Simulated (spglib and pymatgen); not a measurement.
Total pair distribution g(r) of the ideal crystal, all pairs weighted alike, broadened by a Gaussian of σ = 0.08 Å:

```
r (Å) | g(r)
      1.4 |  0.00
      1.5 | # 0.06
      1.6 | ######## 0.58
      1.7 | ######################### 1.77
      1.8 | ######################### 1.79
      1.9 | ######## 0.56
      2.0 | ## 0.14
      2.1 | ############ 0.83
      2.2 | ############################## 2.11
      2.3 | ###################### 1.58
      2.4 | ###### 0.42
      2.5 | ############ 0.82
      2.6 | ############################## 2.13
      2.7 | ############################# 2.09
      2.8 | ################ 1.13
      2.9 | ########## 0.68
      3.0 | ######### 0.66
      3.1 | ########## 0.71
      3.2 | ############ 0.85
      3.3 | ############## 0.99
      3.4 | ######## 0.55
      3.5 | #### 0.31
      3.6 | ############# 0.95
      3.7 | ###################### 1.55
      3.8 | ################## 1.31
      3.9 | ########## 0.68
      4.0 | ########## 0.73
      4.1 | ############# 0.92
      4.2 | ############## 0.96
      4.3 | ############## 0.99
      4.4 | ############### 1.09
      4.5 | ################## 1.29
      4.6 | #################### 1.39
      4.7 | ################# 1.23
      4.8 | ################ 1.15
      4.9 | ############## 0.97
      5.0 | ####### 0.53
      5.1 | ######## 0.57
      5.2 | ################ 1.14
      5.3 | ################## 1.27
      5.4 | ################## 1.26
      5.5 | ################# 1.19
      5.6 | ############### 1.04
      5.7 | ############# 0.95
      5.8 | ############# 0.89
      5.9 | ############# 0.95
      6.0 | ############ 0.85
```

To which candidate does the pair distribution belong?
A. Er6Co2Sn, Immm (No. 71), a = 9.4081 Å, b = 9.4678 Å, c = 9.7908 Å, α = β = γ = 90.00°
B. ErCoB4, Pbam (No. 55), a = 5.8540 Å, b = 11.3403 Å, c = 3.3380 Å, α = β = γ = 90.00°
C. Er3Co11B4, P6/mmm (No. 191), a = b = 4.9976 Å, c = 9.7431 Å, α = β = 90.00°, γ = 120.00°
D. Er(BIr)4, P4₂/nmc, origin choice 1 (No. 137), a = b = 5.3757 Å, c = 7.4191 Å, α = β = γ = 90.00°

B, ErCoB4, Pbam (No. 55), a = 5.8540 Å, b = 11.3403 Å, c = 3.3380 Å, α = β = γ = 90.00°

Other candidates: Er6Co2Sn, DFT-relaxed, Materials Project mp-1213336; Er3Co11B4, DFT-relaxed, Materials Project mp-1181434; Er(BIr)4, DFT-relaxed, Materials Project mp-1189046.

Structure: Materials Project mp-1213100, relaxed with DFT. By spglib and pymatgen, symprec 0.01 Å.
